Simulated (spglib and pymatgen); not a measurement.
This cell was written in a non-standard basis with a shifted origin.

```cif
data_Co4Fe4Sm4
_chemical_formula_sum 'Co4 Fe4 Sm4'
_space_group_name_H-M_alt 'P 1'
_space_group_IT_number 1
_cell_length_a 8.87459
_cell_length_b 7.21434
_cell_length_c 5.40384
_cell_angle_alpha 90.000
_cell_angle_beta 90.000
_cell_angle_gamma 35.618
loop_
_space_group_symop_operation_xyz
  'x, y, z'
loop_
_atom_site_label
_atom_site_type_symbol
_atom_site_fract_x
_atom_site_fract_y
_atom_site_fract_z
_atom_site_occupancy
Co1 Co 0.78097 0.30284 0.34305 1
Co2 Co 0.28097 0.30284 0.84305 1
Co3 Co 0.28097 0.30284 0.34305 1
Co4 Co 0.78097 0.30284 0.84305 1
Fe1 Fe 0.03097 0.80284 0.59305 1
Fe2 Fe 0.53097 0.80284 0.09305 1
Fe3 Fe 0.53097 0.30284 0.59305 1
Fe4 Fe 0.03097 0.30284 0.09305 1
Sm1 Sm 0.78097 0.92852 0.09305 1
Sm2 Sm 0.78097 0.67716 0.59305 1
Sm3 Sm 0.28097 0.67716 0.09305 1
Sm4 Sm 0.28097 0.92852 0.59305 1
```

Q: Determine the space group and list the independent atoms.

A: Orthorhombic, point group mmm, Pearson symbol oI12; the primitive cell holds 6 atoms. Sites, in one of the equivalent choices of origin:

Space group Imma (No. 74); a = 5.168 Å, b = 5.404 Å, c = 7.214 Å, α = β = γ = 90.00°

```json
[
 {"atom": "Sm", "site": "4e", "symmetry": "mm2", "x": "0.0000", "y": "0.7500", "z": "0.1257"},
 {"atom": "Fe", "site": "4c", "symmetry": ".2/m.", "x": "0.2500", "y": "0.2500", "z": "0.2500"},
 {"atom": "Co", "site": "4b", "symmetry": "2/m..", "x": "0.0000", "y": "0.0000", "z": "0.5000"}
]
```

The structure is the DFT-relaxed one (GGA, GGA+U or r2SCAN) of Materials Project entry mp-1219068. Analysis: spglib and pymatgen, 0.01 Å.
